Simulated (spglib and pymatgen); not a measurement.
Simulated powder pattern, Cu Kα1, λ = 1.54056 Å (kinematic, ideal powder, no thermal factors, no anomalous dispersion; the 14 strongest lines at most, above 1 %, up to 2θ = 90°):

```csv
2θ (°),I/Imax (%)
23.95,22
31.07,100
36.95,67
44.51,23
46.81,15
49.02,12
51.17,18
62.94,30
64.77,9.9
66.58,14
71.85,6.1
75.28,4.8
76.97,19
78.65,4.9
```

Task: Pick the candidate that matches the pattern.
A. LaSe2, P4/nmm, origin choice 1 (No. 129), a = b = 4.2250 Å, c = 8.6949 Å, α = β = γ = 90.00°
B. CdSe, F-43m (No. 216), a = b = c = 6.1405 Å, α = β = γ = 90.00°
C. La3Se4, I-43d (No. 220), a = b = c = 9.0955 Å, α = β = γ = 90.00°
D. PbSe, Fm-3m (No. 225), a = b = c = 6.1817 Å, α = β = γ = 90.00°

Result: C, La3Se4, I-43d (No. 220), a = b = c = 9.0955 Å, α = β = γ = 90.00°

Other candidates: PbSe, DFT-relaxed, Materials Project mp-2201; LaSe2, DFT-relaxed, Materials Project mp-1019091; CdSe, DFT-relaxed, Materials Project mp-2691.

Coordinates from mp-491 of the Materials Project (computed, not measured). (spglib and pymatgen; tolerance 0.01 Å.)
